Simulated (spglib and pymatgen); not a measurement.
Space group P4/mbm (No. 127); a = b = 12.3516 Å, c = 4.0933 Å, α = β = γ = 90.00°

```
atom  site  symmetry       x       y       z
----  ----  --------  ------  ------  ------
Sc      4h      m.2m  0.3841  0.1159  0.5000
Sc      4h      m.2m  0.1730  0.3270  0.5000
Sc      2a     4/m..  0.0000  0.0000  0.0000
Si      4g      m.2m  0.0659  0.4341  0.0000
Si      8i       m..  0.2004  0.1660  0.0000
Si      8j       m..  0.0063  0.1517  0.5000
Ir      8i       m..  0.0191  0.2461  0.0000
```

Primitive lattice vectors (Å):
```
12.3516   0.0000   0.0000
 0.0000  12.3516   0.0000
 0.0000   0.0000   4.0933
```

Q: Give the reciprocal lattice vectors (with 2π) and the volume of the Brillouin zone.

A: rows in 1/Å:
```
0.5087  0.0000  0.0000
0.0000  0.5087  0.0000
0.0000  0.0000  1.5350
```

Zone volume 0.3972 Å⁻³.

Q: Reduce the Γ-centred 2×2×6 Monkhorst–Pack mesh by symmetry and time reversal: how many points are left?

A: 12 of 24.

The structure is the DFT-relaxed one (GGA, GGA+U or r2SCAN) of Materials Project entry mp-1195748. By spglib and pymatgen, symprec 0.01 Å.
